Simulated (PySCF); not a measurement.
Isomers of C3H4O. Isolated molecules, 0 K electronic values unless said otherwise. One relaxed conformer stands for each flexible species; it need not be the lowest. Strings in code marks are SMILES.

The numbers are results of B3LYP-D3(BJ)/def2-TZVP (PySCF), not measurements. All candidates: neutral, multiplicity 1. B3LYP has the VWN-RPA correlation part, as in Gaussian. 

The HOMO comes out as -7.69 eV and the HOMO–LUMO gap is 7.72 eV.

Say which member has these values.
A. `C1[C@@H]2O[C@H]12`
B. `CC=C=O`
C. `C=CC=O` (C–C–C–O torsion 180°)
D. `C#CCO`

D, `C#CCO`. The others give `C=CC=O` (C–C–C–O torsion 180°): -7.35 eV, 5.21 eV; `CC=C=O`: -6.41 eV, 5.30 eV; `C1[C@@H]2O[C@H]12`: -6.48 eV, 7.86 eV
